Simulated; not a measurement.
Output of an unnamed-code run (abridged):

```
WARN dft: RAYON_NUM_THREADS=1 ignored (pool sized by the plan → 1); use --threads N
Pseudopotentials: kind: paw
Pseudopotential: Ti, paw, valence charge 12
Pseudopotential: Pt, paw, valence charge 18
Crystal: 4 atoms, lattice volume = 61.144 Å³
Basis set: ecut = 420 eV, 1213 PW (Γ), exchange–correlation on 54×54×54 points (8 copies of the dense FFT grid, shifted against one another)
Bands: 40, of which v1, the nominal top of the filled ones, is band 33 counted from 1 (32 counted from 0)
Symmetry: 8 space group operations
Space group: P4mm (ITA 99), of the structure as read, at distance tolerance 3.9e-5 Å
k-points: 75 of 512 (time reversal used)
Initial density: superposition of atomic densities (chi_scale 0.1, normalization cell, long waves kept (reshape's long-wave potential 0.00 eV rms))
Initial wavefunctions: pseudopotential atomic-orbital guess
Eigensolver: davidson
Functional: x = pbe(κ = 0.804, μ = 0.2195149727645171), c = pbe(β = 0.06672455060314922)
SCF iter   1: F=—  HF=-40088.807924 eV  |F-HF|=—  |Δ(HF+E_count)|=         —  Δρ=3.98e-1  dr2=1.85e2  ethr=3.10e-3  ⟨swp⟩=4.1  Hψ=9052  notcnv=0
all-band conjugate gradients solve this SCF's bands
preconditioner: auto → Kerker (q_TF=auto, 2.763 Å⁻¹)
SCF iter   2: F=—  HF=-40078.867695 eV  |F-HF|=—  |Δ(HF+E_count)|=    9.94e0  Δρ=1.49e-1  dr2=2.86e1  ethr=3.10e-3  ⟨swp⟩=2.4  Hψ=5694  notcnv=0  defer=103
SCF iter   3: F=—  HF=-40077.230684 eV  |F-HF|=—  |Δ(HF+E_count)|=    1.64e0  Δρ=2.08e-2  dr2=1.43e-1  ethr=3.10e-3  ⟨swp⟩=2.4  Hψ=5069  notcnv=0  defer=89
SCF iter   4: F=—  HF=-40077.221798 eV  |F-HF|=—  |Δ(HF+E_count)|=   8.89e-3  Δρ=6.37e-3  dr2=3.16e-2  ethr=2.16e-4  ⟨swp⟩=2.2  Hψ=5379  notcnv=0  defer=85
SCF iter   5: F=—  HF=-40077.217763 eV  |F-HF|=—  |Δ(HF+E_count)|=   4.03e-3  Δρ=2.15e-3  dr2=7.71e-3  ethr=4.79e-5  ⟨swp⟩=2.5  Hψ=4202  notcnv=0  defer=85
SCF iter   6: F=—  HF=-40077.216583 eV  |F-HF|=—  |Δ(HF+E_count)|=   1.18e-3  Δρ=6.86e-4  dr2=7.19e-4  ethr=1.17e-5  ⟨swp⟩=1.9  Hψ=3572  notcnv=0  defer=85
SCF iter   7: F=—  HF=-40077.216504 eV  |F-HF|=—  |Δ(HF+E_count)|=   7.88e-5  Δρ=1.74e-4  dr2=1.45e-5  ethr=1.09e-6  ⟨swp⟩=1.7  Hψ=3292  notcnv=0  defer=85
SCF iter   8: F=—  HF=-40077.216561 eV  |F-HF|=—  |Δ(HF+E_count)|=   5.70e-5  Δρ=4.45e-5  dr2=1.20e-6  ethr=2.20e-8  ⟨swp⟩=2.2  Hψ=4304  notcnv=0  defer=85
SCF iter   9: F=-40077.216560 eV  HF=-40077.216560 eV  |F-HF|=5.32e-8  |Δ(HF+E_count)|=   1.75e-7  Δρ=9.66e-6  dr2=7.44e-8  ethr=1.52e-10  ⟨swp⟩=8.7  Hψ=11681  notcnv=0
SCF 1 converged in 9 iterations: F = -40077.216560 eV  dr2 = 7.44e-8
SCF converged after 9 iterations
Free energy (F): -40077.216560 eV
Harris-Foulkes:  -40077.216560 eV  (|F-HF|=5.32e-8)
Internal energy: -40077.207790 eV  (E = F + TS)
E sigma→0 (E₀):  -40077.212175 eV
Entropy (-TS):   -0.008771 eV (-2.193 meV/atom)
Fermi energy:    21.686919 eV
--- Per-component energies (eV) ---
  E_band       = -580.886801
  E_kinetic    = 2070.121227
  E_local      = -5313.817325  (includes V_loc(G=0)·N_el)
  E_nonlocal   = 668.688129
  E_hartree    = 2040.832520
  E_xc         = -815.366506
  E_vxc        = -962.620316  (∫ρ·V_xc dr)
  E_paw        = -29492.398524  (= ΣΔE_a)
  E_vpaw       = -1124.914325  (= ΣTr[D̂ρ^β])
  E_aug_tail   = 0.003260  (compensation charges beyond the density's cutoff)
  E_ewald      = -9235.270570
  E_smearing   = -0.008771  (= −TS)
  E_closure    = 0.000000  (closes the sum)
  Σ components = -40077.216560   (vs F -40077.216560, Δ=0.00e0)
--- Forces (eV/Å), atoms counted from 1 ---
  atom   1  Ti    -0.00000000     0.00000000    -0.19654029
  atom   2  Pt     0.00000000     0.00000000     0.07735722
  atom   3  Pt     0.00000000     0.00000000     0.07735722
  atom   4  Pt     0.00000000     0.00000000     0.04183137
  max |Σ_I F_I| component: 5.52e-6 eV/Å
--- Stress (GPa, compression-positive) ---
        1.610824       0.000000       0.000000
        0.000000       1.610824       0.000000
        0.000000       0.000000       1.656883
  P = ⅓ Tr σ = 1.6262 GPa (16.262 kbar)
  The stress holds the Pulay correction. Without it, at fixed plane waves, as pw.x and ABINIT print it: P = 1.5509 GPa
--- Band table (eV; the first three rows and the last of 75) ---
  k-point 0: bands = ["-77.3511", "-77.3215", "-77.3185", "-36.5310", "-31.6391", "-31.6391", "-31.6383", "-31.4721", "-31.4707", "-31.4707", "-31.3297", "-31.3297", "-31.3279", "-12.7514", "-12.7512", "-12.7512", "11.7357", "14.5510", "14.8949", [...]
  k-point 1: bands = ["-77.3502", "-77.3215", "-77.3195", "-36.5312", "-31.6326", "-31.6326", "-31.6273", "-31.4726", "-31.4723", "-31.4723", "-31.3395", "-31.3347", "-31.3347", "-12.7553", "-12.7519", "-12.7519", "11.9370", "14.6764", "14.9642", [...]
  k-point 2: bands = ["-77.3475", "-77.3222", "-77.3215", "-36.5318", "-31.6154", "-31.6154", "-31.5961", "-31.4775", "-31.4775", "-31.4737", "-31.3721", "-31.3470", "-31.3470", "-12.7645", "-12.7536", "-12.7536", "12.5133", "14.9950", "15.1392", [...]
  k-point 74: bands = ["-77.3318", "-77.3318", "-77.3274", "-36.5292", "-31.7097", "-31.6286", "-31.6254", "-31.6254", "-31.3686", "-31.3653", "-31.3653", "-31.3268", "-31.3243", "-12.7615", "-12.7614", "-12.7614", "14.4768", "14.4777", "14.4777", [...]
```

The structure:

```xyz
4
Lattice="3.9396 0.0000 0.0000 0.0000 3.9396 0.0000 0.0000 0.0000 3.9396" Properties=species:S:1:pos:R:3 pbc="T T T"
Ti     0.0000     0.0000     0.0500
Pt     0.0000     1.9698     1.9698
Pt     1.9698     0.0000     1.9698
Pt     1.9698     1.9698     0.0000
```

### Question
Write an input that gives this output.

### Answer
Other spellings and defaults could give the same log, and not every line can be read from it. The input that was run (DFT, PBE, plane waves, PAW files):

Input for the unnamed code:
```yaml
crystal:
  lattice:
    - [3.939600, 0.000000, 0.000000]
    - [0.000000, 3.939600, 0.000000]
    - [0.000000, 0.000000, 3.939600]
  atoms:
    - { symbol: Ti, position: [0.000000, 0.000000, 0.012692] }
    - { symbol: Pt, position: [0.000000, 0.500000, 0.500000] }
    - { symbol: Pt, position: [0.500000, 0.000000, 0.500000] }
    - { symbol: Pt, position: [0.500000, 0.500000, 0.000000] }
basis:
  ecutwfc: 420.0
kpoints:
  mp_grid:
    grid: [8, 8, 8]
hamiltonian:
  xc: pbe
  pseudopotentials:
    paw: { folder: ./paw }
    kind: paw
scf:
  occupations:
    method: gaussian
    width: 0.1
output:
  forces: true
  eigenvalues: true
  stress: true
```

The starting cell has typed, rounded lattice constants, without a prior relaxation at this level. Its lattice was rescaled by up to half a per cent. One atom was moved a little off its site on purpose. Spin-orbit coupling is off. Spin polarisation is off. The unnamed code's pressure includes its estimate of the finite-basis (Pulay) stress.

The unnamed code is a first-principles code.
